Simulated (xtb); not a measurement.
xtb input (GFN2-xTB):

```bash
xtb mol.xyz --gfn 2 --sp --chrg -1 --uhf 0
```
mol.xyz:
```
11

C      1.93167275    -0.23326604     0.04954232
C      0.62367020    -0.46997227    -0.30476767
O      0.14385417    -1.35576820    -1.08410681
C     -0.40748218     0.47185208     0.33305855
O     -0.16589284     1.38616152     1.10608103
C     -1.84424874     0.18757956    -0.07585183
H      2.72525610    -0.85110809    -0.35437367
H      2.17803857     0.56792434     0.73121738
H     -1.93564484     0.24877393    -1.16158154
H     -2.10172174    -0.84158171     0.17996399
H     -2.51129087     0.89568497     0.41709188
```

Output:

```
           -------------------------------------------------
          |                Calculation Setup                |
           -------------------------------------------------

           -------------------------------------------------
          |                 G F N 2 - x T B                 |
           -------------------------------------------------

        Reference                      10.1021/acs.jctc.8b01176
      * Hamiltonian:
        H0-scaling (s, p, d)           1.850000    2.230000    2.230000
        zeta-weighting                 0.500000
      * Dispersion:
        s8                             2.700000
        a1                             0.520000
        a2                             5.000000
        s9                             5.000000
      * Repulsion:
        kExp                           1.500000    1.000000
        rExp                           1.000000
      * Coulomb:
        alpha                          2.000000
        third order                    shell-resolved
        anisotropic                    true
        a3                             3.000000
        a5                             4.000000
        cn-shift                       1.200000
        cn-exp                         4.000000
        max-rad                        5.000000

          ...................................................
          :                      SETUP                      :
          :.................................................:
          :  # basis functions                  29          :
          :  # atomic orbitals                  29          :
          :  # shells                           17          :
          :  # electrons                        34          :
          :  max. iterations                   250          :
          :  Hamiltonian                  GFN2-xTB          :
          :  restarted?                      false          :
          :  GBSA solvation                  false          :
          :  PC potential                    false          :
          :  electronic temp.          300.0000000     K    :
          :  accuracy                    1.0000000          :
          :  -> integral cutoff          0.2500000E+02      :
          :  -> integral neglect         0.1000000E-07      :
          :  -> SCF convergence          0.1000000E-05 Eh   :
          :  -> wf. convergence          0.1000000E-03 e    :
          :  Broyden damping             0.4000000          :
          :  net charge                         -1          :
          :  unpaired electrons                  0          :
          ...................................................

 iter      E             dE          RMSdq      gap      omega  full diag
   1    -19.5408031 -0.195408E+02  0.512E+00    3.18       0.0  T
   2    -19.6013012 -0.604980E-01  0.238E+00    1.67       1.0  T
   3    -19.5994653  0.183589E-02  0.163E+00    1.86       1.0  T
   4    -19.6040734 -0.460816E-02  0.110E+00    1.40       1.0  T
   5    -19.6116450 -0.757161E-02  0.265E-01    1.56       1.0  T
   6    -19.6123346 -0.689534E-03  0.106E-01    1.56       1.0  T
   7    -19.6123585 -0.238792E-04  0.495E-02    1.54       1.0  T
   8    -19.6123689 -0.104060E-04  0.100E-02    1.56       3.0  T
   9    -19.6123692 -0.346612E-06  0.400E-03    1.56       7.5  T
  10    -19.6123692 -0.989988E-08  0.178E-03    1.56      17.0  T
  11    -19.6123692 -0.209962E-07  0.442E-04    1.56      68.3  T
  12    -19.6123692 -0.296737E-09  0.213E-04    1.56     141.6  T

   *** convergence criteria satisfied after 12 iterations ***

         #    Occupation            Energy/Eh            Energy/eV
      -------------------------------------------------------------
         1        2.0000           -0.5206081             -14.1665
       ...           ...                  ...                  ...
        11        2.0000           -0.3016643              -8.2087
        12        2.0000           -0.2704950              -7.3605
        13        2.0000           -0.2549381              -6.9372
        14        2.0000           -0.2528197              -6.8796
        15        2.0000           -0.2219963              -6.0408
        16        2.0000           -0.1446960              -3.9374
        17        2.0000           -0.1362078              -3.7064 (HOMO)
        18                         -0.0788573              -2.1458 (LUMO)
        19                          0.0646080               1.7581
        20                          0.2534794               6.8975
        21                          0.3143435               8.5537
        22                          0.3380654               9.1992
       ...                                ...                  ...
        29                          0.8614265              23.4406
      -------------------------------------------------------------
                  HL-Gap            0.0573506 Eh            1.5606 eV
             Fermi-level           -0.1075325 Eh           -2.9261 eV

 SCC (total)                   0 d,  0 h,  0 min,  0.005 sec
 SCC setup                      ...        0 min,  0.000 sec (  2.305%)
 Dispersion                     ...        0 min,  0.000 sec (  1.200%)
 classical contributions        ...        0 min,  0.000 sec (  0.732%)
 integral evaluation            ...        0 min,  0.001 sec ( 13.111%)
 iterations                     ...        0 min,  0.003 sec ( 53.393%)
 molecular gradient             ...        0 min,  0.001 sec ( 26.539%)
 printout                       ...        0 min,  0.000 sec (  2.507%)

         :::::::::::::::::::::::::::::::::::::::::::::::::::::
         ::                     SUMMARY                     ::
         :::::::::::::::::::::::::::::::::::::::::::::::::::::
         :: total energy             -19.407059459994 Eh    ::
         :: gradient norm              0.026422822846 Eh/a0 ::
         :: HOMO-LUMO gap              1.560588323289 eV    ::
         ::.................................................::
         :: SCC energy               -19.612366011662 Eh    ::
         :: -> isotropic ES            0.190438054881 Eh    ::
         :: -> anisotropic ES          0.011550304476 Eh    ::
         :: -> anisotropic XC          0.002923690007 Eh    ::
         :: -> dispersion             -0.006911719105 Eh    ::
         :: repulsion energy           0.205306551668 Eh    ::
         :: add. restraining           0.000000000000 Eh    ::
         :: total charge              -1.000000000000 e     ::
         :::::::::::::::::::::::::::::::::::::::::::::::::::::

           -------------------------------------------------
          |                Property Printout                |
           -------------------------------------------------

    * Orbital Energies and Occupations

         #    Occupation            Energy/Eh            Energy/eV
      -------------------------------------------------------------
         1        2.0000           -0.5206081             -14.1665
       ...           ...                  ...                  ...
         5        2.0000           -0.3895927             -10.6014
         6        2.0000           -0.3627709              -9.8715
         7        2.0000           -0.3536288              -9.6227
         8        2.0000           -0.3392622              -9.2318
         9        2.0000           -0.3254771              -8.8567
        10        2.0000           -0.3061377              -8.3304
        11        2.0000           -0.3016643              -8.2087
        12        2.0000           -0.2704950              -7.3605
        13        2.0000           -0.2549381              -6.9372
        14        2.0000           -0.2528197              -6.8796
        15        2.0000           -0.2219963              -6.0408
        16        2.0000           -0.1446960              -3.9374
        17        2.0000           -0.1362078              -3.7064 (HOMO)
        18                         -0.0788573              -2.1458 (LUMO)
        19                          0.0646080               1.7581
        20                          0.2534794               6.8975
        21                          0.3143435               8.5537
        22                          0.3380654               9.1992
        23                          0.3483604               9.4794
        24                          0.3577432               9.7347
        25                          0.3939072              10.7188
        26                          0.4437602              12.0753
        27                          0.6199957              16.8709
        28                          0.7040140              19.1572
        29                          0.8614265              23.4406
      -------------------------------------------------------------
                  HL-Gap            0.0573506 Eh            1.5606 eV
             Fermi-level           -0.1075325 Eh           -2.9261 eV

     #   Z          covCN         q      C6AA      α(0)
     1   6 C        2.839    -0.177    32.607     9.358
     2   6 C        2.811     0.141    24.920     8.179
     3   8 O        0.857    -0.640    27.132     6.984
     4   6 C        2.813     0.197    23.814     7.995
     5   8 O        0.856    -0.453    22.769     6.398
     6   6 C        3.751    -0.105    22.561     6.774
     7   1 H        0.925    -0.031     3.663     2.993
     8   1 H        0.926    -0.027     3.570     2.955
     9   1 H        0.924     0.043     2.415     2.430
    10   1 H        0.924     0.043     2.415     2.430
    11   1 H        0.924     0.010     2.883     2.655

 Mol. C6AA /au·bohr⁶  :       1505.006357
 Mol. C8AA /au·bohr⁸  :      33686.453537
 Mol. α(0) /au        :         59.150721

Wiberg/Mayer (AO) data.
largest (>0.10) Wiberg bond orders for each atom

 ---------------------------------------------------------------------------
     #   Z sym  total        # sym  WBO       # sym  WBO       # sym  WBO
 ---------------------------------------------------------------------------
     1   6 C    3.931 --     2 C    1.525     8 H    0.981     7 H    0.980
                             3 O    0.262
     2   6 C    3.971 --     1 C    1.525     3 O    1.407     4 C    0.964
     3   8 O    1.746 --     2 C    1.407     1 C    0.262
     4   6 C    3.882 --     5 O    1.761     6 C    0.993     2 C    0.964
     5   8 O    1.997 --     4 C    1.761
     6   6 C    3.997 --     4 C    0.993    11 H    0.989    10 H    0.969
                             9 H    0.969
     7   1 H    0.999 --     1 C    0.980
     8   1 H    0.999 --     1 C    0.981
     9   1 H    0.998 --     6 C    0.969
    10   1 H    0.998 --     6 C    0.969
    11   1 H    0.999 --     6 C    0.989
 ---------------------------------------------------------------------------

Topologies differ in total number of bonds
Writing topology from bond orders to xtbtopo.mol

molecular dipole:
                 x           y           z       tot (Debye)
 q only:       -0.945       0.537       0.319
   full:       -0.975       0.610       0.375       3.075
molecular quadrupole (traceless):
                xx          xy          yy          xz          yz          zz
 q only:        2.509       1.802      -3.251       0.825      -8.659       0.742
  q+dip:        4.888       1.213      -4.601       0.661      -9.690      -0.287
   full:        4.011       1.442      -4.366       0.565     -10.614       0.355

           -------------------------------------------------
          | TOTAL ENERGY              -19.407059459994 Eh   |
          | GRADIENT NORM               0.026422822846 Eh/α |
          | HOMO-LUMO GAP               1.560588323289 eV   |
           -------------------------------------------------

------------------------------------------------------------------------
Note: The following floating-point exceptions are signalling: IEEE_UNDERFLOW_FLAG IEEE_DENORMAL
normal termination of xtb
------------------------------------------------------------------------
 total:
 SCF:
```

It need not be the lowest isomer of its formula. Whether it binds its extra electron was not tested at this geometry.
